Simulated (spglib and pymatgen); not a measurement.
```cif
data_Cl24Cs8Ta4
_chemical_formula_sum 'Cs8 Ta4 Cl24'
_space_group_name_H-M_alt 'Fm-3m'
_space_group_IT_number 225
_space_group_name_Hall '-F 4 2 3'
_cell_length_a 10.38917
_cell_length_b 10.38917
_cell_length_c 10.38917
_cell_angle_alpha 90.000
_cell_angle_beta 90.000
_cell_angle_gamma 90.000
loop_
_atom_site_label
_atom_site_type_symbol
_atom_site_symmetry_multiplicity
_atom_site_Wyckoff_symbol
_atom_site_fract_x
_atom_site_fract_y
_atom_site_fract_z
_atom_site_occupancy
Cs1 Cs 8 c 0.25000 0.25000 0.25000 1
Ta1 Ta 4 a 0.00000 0.00000 0.00000 1
Cl1 Cl 24 e 0.00000 0.00000 0.23259 1
```

Problem. Do the factor-group analysis of the Γ-point phonons.

Solution. Point group m-3m, 9 atoms in the primitive cell, 27 modes. Γ = A1g + Eg + T1g + 2T2g + 4T1u + T2u. Acoustic: T1u. IR active: 3T1u. Raman active: A1g + Eg + 2T2g. Silent: T1g + T2u. (Labels as in phonopy's character tables, standard setting.)

The structure is the DFT-relaxed one (GGA, GGA+U or r2SCAN) of Materials Project entry mp-569885. Analysis: spglib and pymatgen, 0.01 Å.
